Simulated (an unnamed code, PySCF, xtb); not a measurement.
Reaction (SMILES): FC(F)F + 2 C (CH4) -> 3 CF (CH3F) [fluoromethane]
Structures are relaxed separately at B3LYP-D3(BJ)/def2-TZVP in the unnamed code. Frequencies are from the unnamed code or PySCF.

Property: bond separation energy (enthalpy at 298 K, with B3LYP-D3(BJ) rigid-rotor harmonic-oscillator terms), in eV. Correlated levels leave the core frozen unless marked. Spin-orbit coupling is left out. Non-relativistic unless marked X2C. CBS(X,Y): correlation extrapolated as X^-3; Hartree-Fock from the larger set. [CCSD(T)-MP2]/basis is that difference in the basis named.

| level | program | bond separation energy (eV) | minus last row |
|---|---|---|---|
| GFN1-xTB | xtb | 0.80 | -0.65 |
| GFN2-xTB | xtb | 0.55 | -0.90 |
| RI-HF/aug-cc-pVQZ | unnamed code | 1.34 | -0.11 |
| PBE0/def2-SVP | unnamed code | 1.78 | 0.33 |
| PBE0-D4/def2-TZVPD | unnamed code + dftd4 | 1.44 | -0.01 |
| r2SCANh/def2-TZVPD | unnamed code | 1.53 | 0.08 |
| r2SCAN0/def2-TZVPD | unnamed code | 1.53 | 0.08 |
| HSE06/def2-TZVPD | unnamed code | 1.43 | -0.02 |
| wB97X-V/def2-TZVPD | unnamed code | 1.39 | -0.06 |
| MP2/aug-cc-pVDZ | unnamed code | 1.32 | -0.13 |
| MP2/cc-pwCVTZ | unnamed code | 1.62 | 0.17 |
| RI-MP2/cc-pVQZ | unnamed code | 1.51 | 0.06 |
| CCSD/aug-cc-pVDZ | unnamed code | 1.24 | -0.21 |
| CCSD(T)/6-31G* | unnamed code | 1.77 | 0.32 |
| CCSD(T)/cc-pVDZ | unnamed code | 1.69 | 0.24 |
| CCSD(T)/cc-pwCVTZ | unnamed code | 1.56 | 0.11 |
| X2C-CCSD(T)/cc-pVTZ-DK | unnamed code | 1.56 | 0.11 |
| RI-MP2/CBS(cc-pVTZ,cc-pVQZ)+[CCSD(T)-MP2]/cc-pVDZ | unnamed code | 1.38 | -0.07 |
| RI-MP2/CBS(aug-cc-pVTZ,aug-cc-pVQZ)+[CCSD(T)-MP2]/aug-cc-pVTZ | unnamed code | 1.42 | -0.03 |
| RI-MP2/CBS(cc-pVTZ,cc-pVQZ)+[CCSD(T)-MP2]/cc-pVTZ | unnamed code | 1.42 | -0.03 |
| CCSD(T)/CBS(cc-pVTZ,cc-pVQZ) | unnamed code | 1.45 | 0.00 |
